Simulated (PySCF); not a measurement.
Gas-phase reaction: 2 GaCl2 + C2Cl4 → 2 GaCl3 + 2 CCl

Energies from PySCF (xtb for GFN2), thermal terms from the rigid-rotor harmonic-oscillator model, ideal gas at 1 bar. † marks an energy on the PBE0/def2-TZVP geometry and frequencies; other levels use their own. MP2 freezes the core. 6-31G* has spherical d functions here. Open shells (unrestricted): GaCl2 (multiplicity 2), CCl (multiplicity 2, electronic degeneracy 4); the rest are closed-shell singlets. GFN2 has no spin-polarisation term. Spin-orbit splitting is ignored; it lowers the true energy and changes the entropy of CCl. B3LYP is the form with VWN-RPA correlation. Ga: all electrons, no relativistic terms. GaCl2: computed as isolated molecules; such fragments, hydroxides, amides, oligomers or adducts are transient or little studied in the gas. MP2 isn't extrapolated to the basis-set limit; its ΔH°(298 K) is 330.7 kJ in def2-SVP and 341.4 kJ in def2-TZVPP. The harmonic model lacks anharmonicity and excited electronic states, which grow with temperature; levels with a mode under 35 cm⁻¹ are left out. Soft modes under 120 cm⁻¹ make the harmonic entropy rough for GaCl2, C2Cl4.

```csv
level,"ΔE electronic, kJ","ΔH°(298 K), kJ","ΔS°(298 K), J/K","ΔG°(800 K), kJ"
B3LYP/6-31G*,356,341,155,215
BLYP/def2-TZVP†,322,307,156,181
GFN2-xTB,481,470,145,354
HF/def2-TZVP†,144,129,156,3
MP2/def2-TZVPP†,356,341,156,215
PBE/def2-TZVP†,379,364,156,238
PBE0/def2-QZVP†,356,341,156,214
PBE0/def2-TZVP,354,340,156,213
r2SCAN/def2-TZVP†,336,321,156,195
LDA/def2-TZVP†,493,478,156,352
```
ΔH° is lowest at HF/def2-TZVP† and highest at LDA/def2-TZVP†. No reference value is set beside these.
